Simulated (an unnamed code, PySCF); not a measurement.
The pair A = PH3 (SMILES P) (first 4 atoms), B = CH3Cl (SMILES CCl); geometry from B3LYP-D3(BJ)/def2-TZVP.
(charge 0, multiplicity 1):
```csv
atom,x (Å),y (Å),z (Å)
P,0.0690,0.0443,0.6339
H,-0.5917,1.2965,0.6005
H,0.0882,-0.0937,-0.7787
H,-1.1301,-0.6935,0.7870
C,0.8526,0.1758,4.3957
Cl,-0.8576,0.6169,4.0655
H,1.3303,-0.0383,3.4444
H,1.3301,1.0170,4.8890
H,0.8586,-0.6992,5.0384
```

Correlated levels freeze the cores. CBS: X⁻³ extrapolation of the correlation energy, Hartree–Fock from the larger set. MP2 and its Hartree–Fock in aug-cc-pV(T+d)Z are density fitted.

Run with the unnamed code (Gaussian orbitals); PySCF for the dispersion terms.

The monomers are drawn apart, rigid, along the line of their centres of mass. Counterpoise-corrected interaction energies (kcal/mol):

| level | R = 5.054 Å | R = 6.494 Å |
|---|---|---|
| PBE/def2-TZVPPD | -0.4398 | -0.1201 |
| PBE-D3(BJ)/def2-TZVPPD | -0.7181 | -0.1846 |
| wB97M-V/def2-TZVPPD | -0.6037 | -0.1716 |
| MP2/CBS(aug-cc-pV(D+d)Z, aug-cc-pV(T+d)Z) + ΔCCSD(T)/aug-cc-pV(D+d)Z | -0.6036 | -0.1692 |

Task: R is the distance of the centres of mass. Find the local exponent m of E ∝ R⁻ᵐ between the two points.

Result: 
m = ln(E₁/E₂)/ln(R₂/R₁): PBE/def2-TZVPPD 5.2; PBE-D3(BJ)/def2-TZVPPD 5.4; wB97M-V/def2-TZVPPD 5.0; MP2/CBS(aug-cc-pV(D+d)Z, aug-cc-pV(T+d)Z) + ΔCCSD(T)/aug-cc-pV(D+d)Z 5.1. For scale, two fixed dipoles give m = 3, dipole and quadrupole 4, quadrupoles 5, and dispersion or dipole-induced dipole 6 at long range; at these distances several terms mix, and what is left of overlap and damping shifts m, so it need not match one of them.

The unnamed code is an electronic-structure program.
